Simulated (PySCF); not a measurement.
Gas-phase reaction: 2 InCl2 + F2 → 2 InF + 2 Cl2

Method: PySCF energies (xtb for GFN2) plus ideal-gas RRHO corrections (1 bar). † marks an energy on the PBE0/def2-TZVP geometry and frequencies; other levels use their own. MP2 and CCSD(T) freeze the core. Open shells (unrestricted): InCl2 (multiplicity 2); the rest are closed-shell singlets. GFN2 has no spin-polarisation term. B3LYP is the form with VWN-RPA correlation. In: scalar-relativistic def2 core potential, no spin-orbit coupling. InCl2: computed as isolated molecules; such fragments, hydroxides, amides, oligomers or adducts are transient or little studied in the gas. MP2 isn't extrapolated to the basis-set limit; its ΔH°(298 K) is -60.8 kJ in def2-SVP and -163.7 kJ in def2-TZVPP. CCSD(T) isn't extrapolated to the basis-set limit; its ΔH°(298 K) is -79.6 kJ in def2-SVP and -142.0 kJ in def2-TZVPP. The harmonic model lacks anharmonicity and excited electronic states, which grow with temperature; levels with a mode under 35 cm⁻¹ are left out. Soft modes under 120 cm⁻¹ make the harmonic entropy rough for InCl2.

ΔH° and ΔS° at 298 K: B3LYP/def2-TZVP† -179 kJ, 88 J/K; CCSD(T)/def2-SVP† -80 kJ, 88 J/K; GFN2-xTB -319 kJ, 79 J/K; HF/def2-TZVP† -70 kJ, 88 J/K; M06-2X/def2-TZVP† -124 kJ, 88 J/K; MP2/def2-SVP† -61 kJ, 88 J/K.

Question: With the heat capacities included, give log10 K (1 bar) at 600, 800, 1000, 1600, 2500 K from B3LYP/def2-TZVP†, CCSD(T)/def2-SVP†, GFN2-xTB, HF/def2-TZVP†, M06-2X/def2-TZVP†, MP2/def2-SVP†.

Answer: 
| T (K) | B3LYP/def2-TZVP† | CCSD(T)/def2-SVP† | GFN2-xTB | HF/def2-TZVP† | M06-2X/def2-TZVP† | MP2/def2-SVP† |
|---|---|---|---|---|---|---|
| 600 | 20.1 | 11.5 | 31.8 | 10.7 | 15.3 | 9.9 |
| 800 | 16.2 | 9.7 | 24.8 | 9.1 | 12.6 | 8.5 |
| 1000 | 13.8 | 8.7 | 20.7 | 8.2 | 11.0 | 7.7 |
| 1600 | 10.3 | 7.0 | 14.3 | 6.7 | 8.5 | 6.4 |
| 2500 | 8.1 | 6.0 | 10.5 | 5.8 | 6.9 | 5.6 |
